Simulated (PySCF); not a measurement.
Gas-phase reaction: 6 InH₂Cl → 4 InH₃ + 2 InCl₂ + Cl₂

Computed with PySCF (xtb for GFN2) and rigid-rotor harmonic-oscillator thermochemistry at 1 bar. † marks an energy on the PBE0/def2-TZVP geometry and frequencies; other levels use their own. MP2 and CCSD(T) freeze the core. Open shells (unrestricted): InCl₂ (multiplicity 2); the rest are closed-shell singlets. GFN2 has no spin-polarisation term. B3LYP is the form with VWN-RPA correlation. In: scalar-relativistic def2 core potential, no spin-orbit coupling. InH₂Cl, InH₃, InCl₂: computed as isolated molecules; such fragments, hydroxides, amides, oligomers or adducts are transient or little studied in the gas. MP2 isn't extrapolated to the basis-set limit. CCSD(T) isn't extrapolated to the basis-set limit.

```tsv
level	ΔH°(298 K), kJ
B3LYP/def2-TZVP†	…
BLYP/def2-TZVP†	506
CCSD(T)/def2-TZVPP†	…
GFN2-xTB	…
M06-2X/def2-TZVP†	582
MP2/def2-SVP†	601
PBE/def2-SVP	540
PBE0/def2-SVP†	572
PBE0/def2-TZVP	…
```

Problem. Some entries are withheld; supply them.

Solution. 
- B3LYP/def2-TZVP†, ΔH°(298 K), kJ: 537
- CCSD(T)/def2-TZVPP†, ΔH°(298 K), kJ: 584
- GFN2-xTB, ΔH°(298 K), kJ: 459
- PBE0/def2-TZVP, ΔH°(298 K), kJ: 561
